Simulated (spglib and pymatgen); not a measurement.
```
Rb3TmF6
1.0
    0.00000     4.72956     4.72956
    4.72956     0.00000     4.72956
    4.72956     4.72956     0.00000
Rb Tm F
3 1 6
Direct
  0.25000   0.25000   0.25000
  0.75000   0.75000   0.75000
  0.50000   0.50000   0.50000
  0.00000   0.00000   0.00000
  0.77650   0.22350   0.22350
  0.22350   0.77650   0.77650
  0.22350   0.77650   0.22350
  0.77650   0.22350   0.77650
  0.22350   0.22350   0.77650
  0.77650   0.77650   0.22350
```

Question: What is the symmetry of this crystal? Give space group, standard cell and sites.

Answer: Cubic, point group m-3m, Pearson symbol cF40; the primitive cell holds 10 atoms. Sites, in one of the equivalent choices of origin:

Space group Fm-3m (No. 225); a = 9.4591 Å, b = 9.4591 Å, c = 9.4591 Å, α = 90.00°, β = 90.00°, γ = 90.00°

| atom | site | symmetry | x | y | z |
|---|---|---|---|---|---|
| Rb | 8c | -43m | 0.2500 | 0.2500 | 0.2500 |
| Rb | 4b | m-3m | 0.5000 | 0.5000 | 0.5000 |
| Tm | 4a | m-3m | 0.0000 | 0.0000 | 0.0000 |
| F | 24e | 4m.m | 0.0000 | 0.0000 | 0.2235 |

The structure is the DFT-relaxed one (GGA, GGA+U or r2SCAN) of Materials Project entry mp-1205998. Worked out with spglib and pymatgen to 0.01 Å.
